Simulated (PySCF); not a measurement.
Gas-phase reaction: 3 CH₃NH₂ + C₂H₆ + C₄H₆ (butadiene) → 3 (CH₃)₃N

Energies from PySCF (xtb for GFN2), thermal terms from the rigid-rotor harmonic-oscillator model, ideal gas at 1 bar. † marks an energy on the PBE0/def2-TZVP geometry and frequencies; other levels use their own. All species are closed-shell singlets. The harmonic model lacks anharmonicity and excited electronic states, which grow with temperature; levels with a mode under 35 cm⁻¹ are left out. Internal rotation in CH₃NH₂, C₂H₆, C₄H₆ (butadiene), (CH₃)₃N is treated as a harmonic vibration of one conformer, which makes the entropy rough.

ΔH° and ΔS° at 298 K: GFN2-xTB -312 kJ, -353 J/K; M06-2X/def2-TZVP† -74 kJ, -362 J/K; PBE/def2-SVP -97 kJ, -360 J/K.

With the heat capacities included, give log10 K (1 bar) at 800, 1400, 1600, 2000, 2500 K from GFN2-xTB, M06-2X/def2-TZVP†, PBE/def2-SVP.


| T (K) | GFN2-xTB | M06-2X/def2-TZVP† | PBE/def2-SVP |
|---|---|---|---|
| 800 | 2.0 | -14.1 | -12.4 |
| 1400 | -6.4 | -15.8 | -14.8 |
| 1600 | -7.8 | -16.1 | -15.2 |
| 2000 | -9.6 | -16.3 | -15.6 |
| 2500 | -10.9 | -16.4 | -15.8 |
